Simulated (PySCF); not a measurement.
Gas-phase reaction: 2 NbOCl₃ + 4 ClO = 2 NbCl₅ + 3 O₂

Method: PySCF energies (xtb for GFN2) plus ideal-gas RRHO corrections (1 bar). † marks an energy on the PBE0/def2-TZVP geometry and frequencies; other levels use their own. Open shells (unrestricted): ClO (multiplicity 2), O₂ (multiplicity 3); the rest are closed-shell singlets. GFN2 has no spin-polarisation term. Spin-orbit splitting is ignored; it lowers the true energy and changes the entropy of ClO. B3LYP is the form with VWN-RPA correlation. Nb: scalar-relativistic def2 core potential, no spin-orbit coupling.

M06-2X/def2-TZVP† gives ΔH°(298 K) = -361 kJ.

**Question.** What do GFN2-xTB, PBE0/def2-SVP†, B3LYP/def2-TZVP† give?

**Answer.** GFN2-xTB: -132 kJ; PBE0/def2-SVP†: -534 kJ; B3LYP/def2-TZVP†: -309 kJ. For scale, ΔH°(298 K) is -361 kJ at this level, -341 kJ at ωB97M-V/def2-TZVP†, and runs from -534 to -132 kJ over the 13 levels computed.
